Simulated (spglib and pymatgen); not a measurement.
Simulated powder pattern, Cu Kα, λ = 1.54184 Å (kinematic, ideal powder, no thermal factors, no anomalous dispersion; the 14 strongest lines at most, above 1 %, up to 2θ = 90°):

```csv
2θ (°),I/Imax (%)
32.22,50
32.87,100
33.27,38
36.57,8.9
38.09,31
38.59,46
39.64,61
51.85,21
55.35,20
63.89,25
66.23,13
70.53,11
70.73,15
89.81,10
```

Problem. Which structure gives this pattern?
A. HoSbRh, Pnma (No. 62), a = 7.1166 Å, b = 4.5375 Å, c = 7.7719 Å, α = β = γ = 90.00°
B. SbRhSe, P2₁3 (No. 198), a = b = c = 6.2614 Å, α = β = γ = 90.00°
C. CeSbRh, Pnma (No. 62), a = 7.4353 Å, b = 4.6659 Å, c = 7.8108 Å, α = β = γ = 90.00°
D. Li3CeSb2, P-3m1 (No. 164), a = b = 4.6146 Å, c = 7.4141 Å, α = β = 90.00°, γ = 120.00°

Solution. C, CeSbRh, Pnma (No. 62), a = 7.4353 Å, b = 4.6659 Å, c = 7.8108 Å, α = β = γ = 90.00°

Other candidates: HoSbRh, DFT-relaxed, Materials Project mp-1212118; SbRhSe, DFT-relaxed, Materials Project mp-1102366; Li3CeSb2, DFT-relaxed, Materials Project mp-1018761.

The structure is the DFT-relaxed one (GGA, GGA+U or r2SCAN) of Materials Project entry mp-22249. Analysis: spglib and pymatgen, 0.01 Å.
